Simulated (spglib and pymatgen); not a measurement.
## CdAu: one structure

Space group P31m (No. 157); a = b = 8.2176 Å, c = 5.8304 Å, α = β = 90.00°, γ = 120.00°

```csv
atom,site,symmetry,x,y,z
Cd,3c,..m,0.3525,0.3525,0.2088
Cd,3c,..m,0.6869,0.6869,0.9220
Cd,2b,3..,0.3333,0.6667,0.4905
Cd,1a,3.m,0.0000,0.0000,0.6570
Au,3c,..m,0.3601,0.3601,0.7084
Au,3c,..m,0.6904,0.6904,0.4240
Au,2b,3..,0.3333,0.6667,0.9847
Au,1a,3.m,0.0000,0.0000,0.1631
```

Q: Which lines does a powder of this crystal give with Co Kα radiation (λ = 1.79026 Å)?

A: Simulated powder pattern, Co Kα, λ = 1.79026 Å (kinematic, ideal powder, no thermal factors, no anomalous dispersion; the 30 strongest lines at most, above 1 %, up to 2θ = 90°):

```
2θ (°)  I/Imax (%)                     hkl
------  ----------  ----------------------
22.90          2.7              (1 0 -1 1)
30.91           16  (2 -1 -1 1)+(1 1 -2 1)
38.76          6.5              (1 0 -1 2)
38.88          6.3              (2 1 -3 0)
44.23           80  (1 1 -2 2)+(2 -1 -1 2)
44.34          100              (3 0 -3 0)
46.77           18              (2 0 -2 2)
53.85           13  (3 -1 -2 2)+(2 1 -3 2)
53.94          2.5              (3 1 -4 0)
55.03          3.2  (2 2 -4 1)+(4 -2 -2 1)
57.21          1.5  (3 1 -4 1)+(4 -1 -3 1)
61.26          1.4  (1 1 -2 3)+(2 -1 -1 3)
64.42           24  (4 -2 -2 2)+(2 2 -4 2)
66.50          1.2              (3 2 -5 0)
73.24          2.6  (5 -1 -4 1)+(4 1 -5 1)
75.77          4.8                  (0004)
77.64          1.9              (1 0 -1 4)
77.86           13  (3 2 -5 2)+(5 -2 -3 2)
81.33          3.6  (2 -1 -1 4)+(1 1 -2 4)
81.55           23  (4 1 -5 2)+(5 -1 -4 2)
81.62           15              (3 3 -6 0)
83.45          2.8              (4 2 -6 0)
88.61          3.0  (3 -1 -2 4)+(2 1 -3 4)
88.83          6.8              (5 0 -5 2)
88.90          2.3              (5 1 -6 0)
```

Coordinates from mp-16886 of the Materials Project (computed, not measured). By spglib and pymatgen, symprec 0.01 Å.
